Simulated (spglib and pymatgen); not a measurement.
Simulated powder pattern, Fe Kα, λ = 1.93735 Å (kinematic, ideal powder, no thermal factors, no anomalous dispersion; the 14 strongest lines at most, above 1 %, up to 2θ = 90°):

| 2θ (°) | I/Imax (%) |
|---|---|
| 18.16 | 69 |
| 19.95 | 35 |
| 20.95 | 36 |
| 21.55 | 86 |
| 22.91 | 100 |
| 29.05 | 79 |
| 30.86 | 36 |
| 32.17 | 76 |
| 32.81 | 37 |
| 32.83 | 34 |
| 34.24 | 41 |
| 36.42 | 21 |
| 37.70 | 25 |
| 39.04 | 35 |

Question: Pick the candidate that matches the pattern.
(A) CuRe2H8O12, P-1 (No. 2), a = 6.8638 Å, b = 7.1178 Å, c = 7.2958 Å, α = 118.20°, β = 93.18°, γ = 108.47°
(B) CoH4(BrO)2, C2/m (No. 12), a = 7.9729 Å, b = 8.7476 Å, c = 3.8112 Å, α = γ = 90.00°, β = 101.28°
(C) CoRe2H8O12, P-1 (No. 2), a = 6.7052 Å, b = 7.0084 Å, c = 7.4652 Å, α = 64.62°, β = 69.06°, γ = 71.25°
(D) CoH4(NO4)2, P2₁/c (No. 14), a = 5.8465 Å, b = 8.6959 Å, c = 8.2666 Å, α = γ = 90.00°, β = 128.83°

Answer: C, CoRe2H8O12, P-1 (No. 2), a = 6.7052 Å, b = 7.0084 Å, c = 7.4652 Å, α = 64.62°, β = 69.06°, γ = 71.25°

Other candidates: CuRe2H8O12, DFT-relaxed, Materials Project mp-1192782; CoH4(BrO)2, DFT-relaxed, Materials Project mp-24410; CoH4(NO4)2, DFT-relaxed, Materials Project mp-1192975.

The structure is the DFT-relaxed one (GGA, GGA+U or r2SCAN) of Materials Project entry mp-753358. Worked out with spglib and pymatgen to 0.01 Å.
